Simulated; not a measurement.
Process, species as SMILES: [TaH4] (TaH4) → [TaH4] (TaH4) as singlet, charge +1 + e-
Structures are relaxed separately at B3LYP-D3(BJ)/def2-TZVP. [TaH4] (TaH4): The spin state was set by rule; other spins were not relaxed. [TaH4] (TaH4) as singlet, charge +1: The spin state was set by rule; other spins were not relaxed.

Property: adiabatic ionisation energy (electronic energy difference), in eV. Valence correlation only, unless marked. UHF or UKS for open shells. Spin-orbit coupling is left out. Frozen are the shells of the preceding noble gas and the d and f shells that filled before the atom's block. In def2 rows, elements after Kr have scalar-relativistic effective core potentials. Basis-set limits of correlation are two-point, X^-3; Hartree-Fock from the larger set.

| level | program | adiabatic ionisation energy (eV) |
|---|---|---|
| SVWN5/def2-TZVPD | unnamed code | 7.78 |
| PBE0/def2-TZVPD | unnamed code | 7.80 |

**Question.** Estimate the value at CCSD(T)/CBS(def2-TZVPPD,def2-QZVPPD) as computed with an electronic-structure code.

**Answer.** 7.79 eV
